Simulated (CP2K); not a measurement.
Band structure of YCoC₂ (P1, 4 atoms in the cell).

```xyz
4
Lattice="3.5748 0.0000 0.0000 0.0000 3.7289 0.0000 0.0000 1.0404 3.5808" Properties=species:S:1:pos:R:3 pbc="T T T"
Y      0.0260     4.7475     3.5655
Co     1.7686     2.9364     2.1682
C      1.7825     1.8380     0.5575
C      1.7849     1.0660     1.6581
```

Level of theory: CP2K with LDA (Pade form), GPW, DZVP-MOLOPT-SR-GTH basis, GTH-PADE potentials (GTH_POTENTIALS).

Settings: CUTOFF = 600 Ry; REL_CUTOFF = 50 Ry; SMEAR/METHOD = FERMI_DIRAC; ELECTRONIC_TEMPERATURE = 1578.21 K; KPOINTS/SCHEME = MONKHORST-PACK 6 6 6; GAMMA_CENTERED = T; XC_FUNCTIONAL = PADE; Y/BASIS_SET = DZVP-MOLOPT-SR-GTH-q11; Y/POTENTIAL = GTH-PADE-q11; Co/BASIS_SET = DZVP-MOLOPT-SR-GTH-q17; Co/POTENTIAL = GTH-PADE-q17; C/BASIS_SET = DZVP-MOLOPT-SR-GTH-q4; C/POTENTIAL = GTH-PADE-q4; METHOD = GPW.

The starting cell comes from a database of computed structures (which also holds hypothetical and non-ambient phases and stackings), without a prior relaxation at this level. Its atoms were displaced at random from the sites of space group no. 38. Spin polarisation is off. Values carry the incompleteness of an atom-centred basis.

Levels in eV from the Fermi level, bands 15 to 20:
```csv
point,15,16,17,18,19,20
Γ,-1.53,-1.34,-1.25,-0.20,1.07,1.66
X,-2.25,-2.09,-1.31,-0.02,1.34,2.17
S,-1.98,-1.65,-1.02,-0.56,0.76,2.06
R,-2.08,-1.67,-0.70,-0.63,-0.08,3.15
A,-2.41,-1.27,-0.89,-0.60,0.21,2.52
Z,-1.90,-1.74,-0.65,0.10,0.44,1.40
Y,-2.60,-2.42,-1.01,-0.03,2.16,2.23
X1,-2.25,-2.09,-1.31,-0.02,1.34,2.17
A1,-2.41,-1.27,-0.89,-0.60,0.21,2.52
T,-2.20,-1.00,-0.74,-0.58,0.02,2.63
```

Bands cross the Fermi level along this path, so the cell is metallic at this level.

Higher empty bands are left out: an atom-centred basis made for the valence describes them poorly.
